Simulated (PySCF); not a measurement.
Gas-phase reaction: SnH3F + 2 SnF2 + 2 F2 = 3 SnHF3

Energies from PySCF (xtb for GFN2), thermal terms from the rigid-rotor harmonic-oscillator model, ideal gas at 1 bar. † marks an energy on the PBE0/def2-TZVP geometry and frequencies; other levels use their own. All species are closed-shell singlets. Sn: scalar-relativistic def2 core potential, no spin-orbit coupling. SnH3F, SnHF3: computed as isolated molecules; such fragments, hydroxides, amides, oligomers or adducts are transient or little studied in the gas. The harmonic model lacks anharmonicity and excited electronic states, which grow with temperature; levels with a mode under 35 cm⁻¹ are left out.

ΔH° and ΔS° at 298 K: BLYP/def2-TZVP† -1011 kJ, -295 J/K; GFN2-xTB -460 kJ, -253 J/K; PBE0/def2-SVP† -1061 kJ, -295 J/K; r2SCAN/def2-TZVP† -1152 kJ, -295 J/K.

With the heat capacities included, give log10 K (1 bar) at 500, 600, 800, 1000, 1200 K from BLYP/def2-TZVP†, GFN2-xTB, PBE0/def2-SVP†, r2SCAN/def2-TZVP†.


| T (K) | BLYP/def2-TZVP† | GFN2-xTB | PBE0/def2-SVP† | r2SCAN/def2-TZVP† |
|---|---|---|---|---|
| 500 | 90.3 | 35.0 | 95.5 | 105.0 |
| 600 | 72.8 | 27.1 | 77.1 | 85.1 |
| 800 | 51.0 | 17.4 | 54.2 | 60.2 |
| 1000 | 38.0 | 11.6 | 40.6 | 45.3 |
| 1200 | 29.3 | 7.8 | 31.5 | 35.5 |
